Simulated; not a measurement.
# A defect in a wire: zigzag graphene nanoribbon (N = 2, H edges), Si in place of one C, part 2 of 2

Wanted: the relaxed defect and the transmission past it, beside the channels of the perfect wire.

DFT PBE, plane waves, PAW; relaxation of a wire's period (the session's first sound run).

So far. Step 3 (Bands of the perfect wire): At the computed energy nearest the Fermi level there are 0 spin-up and 0 spin-down channels. Step 4 (Relaxation of the scattering region): The largest force component on a free atom ends at 0.043 eV/Å, under the limit of 0.07. Si ends nearest to C at 1.73 Å, C at 1.73 Å and C at 1.81 Å. 4 atoms of the wire itself, hydrogen apart, moved by over 0.45 Å, up to 1.25 Å.

### Step 5. Transmission between the leads

This step: DFT PBE, plane waves, PAW; transmission of a junction in a wire.

The cell is now read as a scatterer between two semi-infinite leads, named by two sites one period apart. The scattering states in its self-consistent potential are matched to the leads' states at each energy. One point across is taken, as for a wire in vacuum.

input.yaml

```yaml
crystal:
  lattice:
    - [11.98, 0.0, 0.0]
    - [0.0, 7.0, 0.0]
    - [0.0, 0.0, 22.1654399468]
  atoms:
    - { symbol: H, position: [0.291327004, 0.5, 0.0] }
    - { symbol: C, position: [0.382536655, 0.5, 0.0], spin: 0.11 }
    - { symbol: C, position: [0.617463339, 0.5, 0.0], spin: -0.11 }
    - { symbol: H, position: [0.708672991, 0.5, 0.0] }
    - { symbol: C, position: [0.439001745, 0.5, 0.055555556], spin: -0.07 }
    - { symbol: C, position: [0.560998266, 0.5, 0.055555556], spin: 0.07 }
    - { symbol: H, position: [0.291327004, 0.5, 0.111111111] }
    - { symbol: C, position: [0.382536655, 0.5, 0.111111111], spin: 0.11 }
[... 42 atom lines left out ...]
    - { symbol: C, position: [0.617463339, 0.5, 0.888888889], spin: -0.11 }
    - { symbol: H, position: [0.708672991, 0.5, 0.888888889] }
    - { symbol: C, position: [0.439001745, 0.5, 0.944444444], spin: -0.07 }
    - { symbol: C, position: [0.560998266, 0.5, 0.944444444], spin: 0.07 }
magnetization:
  spin_polarized: true
kpoints:
  mp_grid: { grid: [1, 1, 4] }
scf:
  occupations: { method: fermi_dirac, width: 0.05 }
hamiltonian:
  xc: pbe
output:
  transmission:
    e_range: [-1.5, 1.5]
    de: 0.05
    kmesh: [1, 1]
    reduced_basis: true
    leads: [[49, 1]]
  dos: { projected: true, e_range: [-4, 3] }
  write_potential: true
  write_density: true
  volumetric_format: npy
  elf: true
basis:
  ecutwfc: "340 eV"
```

Started as:

```sh
$ dft run input.yaml --threads 4 --pin off --max-ram 16384MiB --backend cpu --events-out ev --progress --plain --runs-dir out
```

It took 5.6 min on 4 threads of Arm Neoverse N1, shared host; peak memory 3.4 GiB.

This step gave:

```
energy at zero smearing                                         : -9697.6919 eV
total moment                                                    : -0.01369 μB
absolute moment                                                 : 3.077 μB
transmission at the energy nearest the Fermi level, spin up     : 0
transmission at the energy nearest the Fermi level, spin down   : 0
step of the lead's Hamiltonian                                  : 20 meV
slowest decay in the lead at the energy nearest the Fermi level : 0.0336 Å⁻¹
```

The transmission by energy, zero at the Fermi level:

```
energy (eV)  spin up  spin down
      -1.50    0.359      0.508
      -1.35    0.479      0.623
      -1.20    0.560      0.697
      -1.05    0.618      0.751
      -0.95    0.650      0.780
      -0.80    0.689      0.819
      -0.65    0.721      0.853
      -0.50    0.747      0.886
      -0.40     1.70       1.83
      -0.35     1.64       1.89
      -0.20        0          0
      -0.05        0          0
       0.00        0          0
       0.05        0          0
       0.20     1.56       1.69
       0.25     1.64       1.79
       0.35    0.947      0.910
       0.50    0.935      0.918
       0.65    0.934      0.920
       0.80    0.935      0.922
       0.95    0.939      0.925
       1.05    0.942      0.929
       1.20    0.949      0.935
       1.35    0.956      0.944
       1.50    0.964      0.952
```

Open channels of the lead against energy, zero at the Fermi level:

```
energy (eV)  spin up  spin down
      -1.50        1          1
      -1.40        1          1
      -1.35        1          1
      -1.25        1          1
      -1.20        1          1
      -1.10        1          1
      -1.00        1          1
      -0.95        1          1
      -0.85        1          1
      -0.75        1          1
      -0.70        1          1
      -0.60        1          1
      -0.55        1          1
      -0.45        1          1
      -0.35        2          2
      -0.30        2          2
      -0.20        0          0
      -0.10        0          0
      -0.05        0          0
       0.00        0          0
       0.05        0          0
       0.10        0          0
       0.20        2          2
       0.30        2          1
       0.35        1          1
       0.45        1          1
       0.55        1          1
       0.60        1          1
       0.70        1          1
       0.75        1          1
       0.85        1          1
       0.95        1          1
       1.00        1          1
       1.10        1          1
       1.20        1          1
       1.25        1          1
       1.35        1          1
       1.40        1          1
       1.50        1          1
```

Projected DOS an atom over height of the atomic layer and energy from the Fermi level.  broadened by a Gaussian of 0.15 eV, since few k-points sample the long cell.

Ten even steps from '_' (0.00 states/eV) to '@' (1.09 states/eV), each cell a mean:
```
________________________________________
________________________________________
__________________..____________________
__________________..____________________
..__..__..__..____::__..____..__..__..__
____..__..__..____::__..____..__..__..__
__________________..__..____________..__
..__..__..__..__..::__::____..__..__..__
____________..____..__..____..__________
________________________________________
..________________..__..________________
____________________....________________
__________..__..____::____..__..________
__________..__..____::..__..__..______..
______..__..__..____::____..__..__..__..
__..__..__..__..__....____..__..__..__..
__::__::__..__..__......__..__..__::__::
__::__::__..__......::..__..__..__::__::
__....::__..__::::--**--__::....__......
........__::..----==@@++..--..::..::__..
..::..::..--::----::++==__--::--..--..::
==++--++--==::--::::::::__::::==--++==**
```
Columns: height of the atomic layer (Å) from 0 to 20.9 (not evenly spaced); rows upwards: energy from the Fermi level (eV) from -3.98 to 1.47.

Spin density in the ca plane at fractional y = 0.646, with atoms of C and Si and H within 0.2 Å of it.

Values in units of 1e-2 e/Å³, 13 rows by 16 columns, each cell a mean:
```
 0.0  0.0  0.0  0.0  0.0  0.0  0.0  0.0  0.0  0.0  0.0  0.0  0.0  0.0  0.0  0.0
 0.0  0.0  0.0  0.0  0.0  0.0  0.0  0.0  0.0  0.0  0.0  0.0  0.0  0.0  0.0  0.0
 0.0  0.0  0.0  0.0  0.0  0.0  0.0  0.0  0.0  0.0  0.0  0.0  0.0  0.0  0.0  0.0
-0.1 -0.1 -0.1 -0.1  0.0 -0.3 -0.1  0.0  0.2  0.0 -0.1 -0.1 -0.1 -0.1  0.0 -0.2
-1.2 -0.6 -1.1 -1.8  0.0 -3.6 -0.3 -0.1 -3.1 -0.6 -1.0 -0.4 -0.6 -1.2 -0.1 -1.5
-0.8 -0.2 -0.6 -0.9  1.6 -0.2  0.0  0.1 -0.9  0.8 -0.4  0.1 -0.2 -0.8  0.4 -1.0
 0.0  0.0 -0.1  0.1 -0.1  0.0  0.0  0.0  0.0 -0.1  0.1 -0.1  0.0  0.0 -0.1  0.0
 1.0  0.3  0.3  1.3 -1.3  2.3 -0.5 -0.6  2.1 -0.8  1.1  0.1  0.4  1.1 -0.3  1.3
 0.9  0.4  0.5  1.2  0.1  2.9  0.6  0.5  2.6  0.1  1.0  0.3  0.5  0.9  0.1  1.0
 0.1  0.0  0.0  0.1  0.0  0.2  0.1  0.1  0.2  0.0  0.1  0.0  0.0  0.1  0.0  0.1
 0.0  0.0  0.0  0.0  0.0  0.0  0.0  0.0  0.0  0.0  0.0  0.0  0.0  0.0  0.0  0.0
 0.0  0.0  0.0  0.0  0.0  0.0  0.0  0.0  0.0  0.0  0.0  0.0  0.0  0.0  0.0  0.0
 0.0  0.0  0.0  0.0  0.0  0.0  0.0  0.0  0.0  0.0  0.0  0.0  0.0  0.0  0.0  0.0
```
Columns run along c (16.0 Å, from fractional 0.20 to 0.92 of the cell), rows up along a (12.0 Å). Atoms in or near the plane, at fractional coordinates: C at (0.43, 0.63), Si at (0.50, 0.57), C at (0.57, 0.63), H at (0.58, 0.72).

Valence density in the ca plane at fractional y = 0.646, with atoms of C and Si and H within 0.2 Å of it. It is the smooth field of the valence electrons, not physical close to the nuclei.

Ten steps, logarithmic in the rise over the least value, from '0' (0.0 e/Å³) to '9' (1.8 e/Å³), each cell a mean:
```
00000000000000000000000000000000000000000000
00000000000000000000000000000000000000000000
00000000000000000000000000000000000000000000
00000000000000000000000000000000000000000000
00000000000110011111000001221100000000000000
10001110012332124543110123565311111000111000
21112322124554346875422246897532322111232111
32223443235665457997654568998543443223343322
44345554446777679999876789998755554434555434
55555555556778899999875689999876655555555555
55554445555567899877755567778876545555444555
45543334554446788655677765456765334554323455
45543334554445787655688865456665334554333455
55555455555556788777789876667765555555545555
54455555455666667778888777776655555445555544
43334543334555445677665566654444544333454333
21123332112343223455432344542223332112333211
11012221111222111233211123321112221101222101
00000000000000000111000001110000000000000000
00000000000000000000000000000000000000000000
00000000000000000000000000000000000000000000
00000000000000000000000000000000000000000000
00000000000000000000000000000000000000000000
00000000000000000000000000000000000000000000
```
Columns run along c (16.0 Å, from fractional 0.14 to 0.86 of the cell), rows up along a (12.0 Å). Atoms in or near the plane, at fractional coordinates: C at (0.43, 0.63), Si at (0.50, 0.57), C at (0.57, 0.63), H at (0.58, 0.72).

ELF in the ca plane at fractional y = 0.646, with atoms of C and Si and H within 0.2 Å of it. It is the smooth field of the valence electrons, not physical close to the nuclei.

Ten even steps from '0' (0.00 × 1e-1) to '9' (9.98 × 1e-1), each cell a mean:
```
00000000000000000000000000000000000000000000
00000000000000000000000000000000000000000000
00000000000000000000000000000000000000000000
00000000000000001220000001332000000000000000
00001210003530005763000014897200010000131000
10003530016983028996100027999500241000454100
20014641017994039997300037999501452001464100
20014541016874027876532356898301442001454100
42235543125665346327863687236423443223555322
55556555456677668758852588568756555555556555
45543234444456546645423245456665323554323455
13420002331013676201368741025653001442000244
24431013442113676311488851125652112443101344
55554445555446667754665664466665445555444555
54455655445666657766876777676555555445565544
31124542113554213566653456653123443112454211
20014541002453101465310135641003542001454100
20014651001453000465200025640003552001464100
10003531000342000244100013420001431000353000
00000110000010000011000001100000110000111000
00000000000000000000000000000000000000000000
00000000000000000000000000000000000000000000
00000000000000000000000000000000000000000000
00000000000000000000000000000000000000000000
```
Columns run along c (16.0 Å, from fractional 0.14 to 0.86 of the cell), rows up along a (12.0 Å). Atoms in or near the plane, at fractional coordinates: C at (0.43, 0.63), Si at (0.50, 0.57), C at (0.57, 0.63), H at (0.58, 0.72).

The transmission at the computed energy nearest the Fermi level is 0 and 0 for spin up and down, with 0 spin-up and 0 spin-down channels open in the lead. The lead's Hamiltonian steps by 20.0 meV, which the program lets pass, though it counts in the error estimate.

### Step 6. A varied input

This step: DFT PBE, plane waves, PAW; channels and complex bands of a perfect wire; changed: output.transmission.e_range = [-3, 3], output.transmission.de = 0.035.

System of this step: zigzag graphene nanoribbon (N = 2, H edges). The cell holds 6 atoms: 2 H and 4 C. Its edges and angles: a = 11.980 Å, b = 7.000 Å, c = 2.463 Å, α = 90.0°, β = 90.0°, γ = 90.0°. Vacuum lies along a and b. The structure's axis is c.

The atoms of the run on the perfect lead are kept and the input is varied, to see whether the result depends on it.

input.yaml

```yaml
crystal:
  lattice:
    - [11.98, 0.0, 0.0]
    - [0.0, 7.0, 0.0]
    - [0.0, 0.0, 2.4628266608]
  atoms:
    - { symbol: H, position: [0.291327004, 0.5, 0.0] }
    - { symbol: C, position: [0.382536655, 0.5, 0.0], spin: 0.11 }
    - { symbol: C, position: [0.617463339, 0.5, 0.0], spin: -0.11 }
    - { symbol: H, position: [0.708672991, 0.5, 0.0] }
    - { symbol: C, position: [0.439001745, 0.5, 0.5], spin: -0.07 }
    - { symbol: C, position: [0.560998266, 0.5, 0.5], spin: 0.07 }
magnetization:
  spin_polarized: true
kpoints:
  mp_grid: { grid: [1, 1, 33] }
scf:
  occupations: { method: fermi_dirac, width: 0.05 }
hamiltonian:
  xc: pbe
output:
  transmission:
    e_range: [-3, 3]
    de: 0.035
    kmesh: [1, 1]
    reduced_basis: true
    leads: [[0, 0]]
basis:
  ecutwfc: "340 eV"
```

The job ended after 34 min (4 threads; peak memory 4.2 GiB; 2.1 h of CPU time).

This step gave:

| Quantity | Value |
| --- | --- |
| energy at zero smearing | -1035.0458 eV |
| absolute moment | 0.4061 μB |
| conductance of the lead as this run defines it | 0.001165 G₀ |
| slowest decay in the lead at the energy nearest the Fermi level | 0.0421 Å⁻¹ |

Table of open channels of the lead by energy, zero at the Fermi level:

```
energy (eV)  spin up  spin down
     -3.000        2          2
     -2.790        2          2
     -2.615        2          2
     -2.405        2          2
     -2.195        2          2
     -1.985        1          1
     -1.810        1          1
     -1.600        1          1
     -1.390        1          1
     -1.215        1          1
     -1.005        1          1
     -0.795        1          1
     -0.585        1          1
     -0.410        2          2
     -0.200        0          0
      0.010        0          0
      0.185        0          0
      0.395        1          1
      0.605        1          1
      0.815        1          1
      0.990        1          1
      1.200        1          1
      1.410        1          1
      1.585        1          1
      1.795        1          1
      2.005        1          1
      2.215        1          1
      2.390        2          2
      2.600        2          2
      2.810        2          2
```

It took 34 min against 59 s for the run it varies.

The absolute moment and slowest decay in the lead at the energy nearest the Fermi level stay within 0.2 % plus 0.001 of the run it varies.

### Step 7. Summary of results

**Reading.** Summed over the computed window, 82 % of the lead's open channels pass the defect. The energy step of 0.05 eV was too wide for the program's own thermal average, so the values at 300 K come from a linear interpolation of T(E) and are rough where T(E) is steep. Transport is coherent and elastic here: the atoms are frozen, so scattering by vibrations plays no part. With Si in place of one C several atoms of the wire itself moved far in the relaxation, so the changed stretch between the held leads may scatter as well as the defect. The free region is short: held atoms still bear up to 1.5 eV/Å after a relaxation. No search over magnetic orders was made; another may lie lower. A cutoff under the files' recommended one was taken to save time; its effect on T(E) was not tested here.

[Logs are printed without paths, hosts, clocks, repeated set-up lines and the standing remarks that a program may print on its own settings, such as how far it seeks lower states.]

[Hosts, paths, dates, database ids (printed as entryN), source tags and the programs' standing remarks are cut or masked in the printed files.]
